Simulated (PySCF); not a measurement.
Gas-phase reaction: Si2H5 + Cl2 = SiH2Cl + SiH3Cl

Method: PySCF energies (xtb for GFN2) plus ideal-gas RRHO corrections (1 bar). † marks an energy on the PBE0/def2-TZVP geometry and frequencies; other levels use their own. CCSD(T) freezes the core. 6-31G* has spherical d functions here. Open shells (unrestricted): Si2H5 (multiplicity 2), SiH2Cl (multiplicity 2); the rest are closed-shell singlets. GFN2 has no spin-polarisation term. Si2H5, SiH2Cl: computed as isolated molecules; such fragments, hydroxides, amides, oligomers or adducts are transient or little studied in the gas. CCSD(T) isn't extrapolated to the basis-set limit; its ΔH°(298 K) is -337.4 kJ in def2-SVP and -337.6 kJ in def2-TZVPP. The harmonic model lacks anharmonicity and excited electronic states, which grow with temperature; levels with a mode under 35 cm⁻¹ are left out. Internal rotation in Si2H5 is treated as a harmonic vibration of one conformer, which makes the entropy rough.

ΔH° and ΔS° at 298 K: BLYP/def2-TZVP† -317 kJ, -2 J/K; CCSD(T)/def2-SVP† -337 kJ, -2 J/K; GFN2-xTB -317 kJ, -2 J/K; HF/6-31G* -373 kJ, 0 J/K; PBE0/def2-QZVP† -326 kJ, -2 J/K; PBE0/def2-TZVP -327 kJ, -2 J/K.

With the heat capacities included, give log10 K (1 bar) at 500, 600, 800, 1600, 2500 K from BLYP/def2-TZVP†, CCSD(T)/def2-SVP†, GFN2-xTB, HF/6-31G*, PBE0/def2-QZVP†, PBE0/def2-TZVP.


```json
[
 {"T (K)": "500", "BLYP/def2-TZVP†": "32.9", "CCSD(T)/def2-SVP†": "35.1", "GFN2-xTB": "33.0", "HF/6-31G*": "38.9", "PBE0/def2-QZVP†": "33.9", "PBE0/def2-TZVP": "34.0"},
 {"T (K)": "600", "BLYP/def2-TZVP†": "27.4", "CCSD(T)/def2-SVP†": "29.2", "GFN2-xTB": "27.4", "HF/6-31G*": "32.4", "PBE0/def2-QZVP†": "28.2", "PBE0/def2-TZVP": "28.2"},
 {"T (K)": "800", "BLYP/def2-TZVP†": "20.4", "CCSD(T)/def2-SVP†": "21.8", "GFN2-xTB": "20.5", "HF/6-31G*": "24.2", "PBE0/def2-QZVP†": "21.0", "PBE0/def2-TZVP": "21.0"},
 {"T (K)": "1600", "BLYP/def2-TZVP†": "9.9", "CCSD(T)/def2-SVP†": "10.5", "GFN2-xTB": "10.0", "HF/6-31G*": "11.8", "PBE0/def2-QZVP†": "10.2", "PBE0/def2-TZVP": "10.2"},
 {"T (K)": "2500", "BLYP/def2-TZVP†": "6.0", "CCSD(T)/def2-SVP†": "6.5", "GFN2-xTB": "6.1", "HF/6-31G*": "7.3", "PBE0/def2-QZVP†": "6.2", "PBE0/def2-TZVP": "6.2"}
]
```
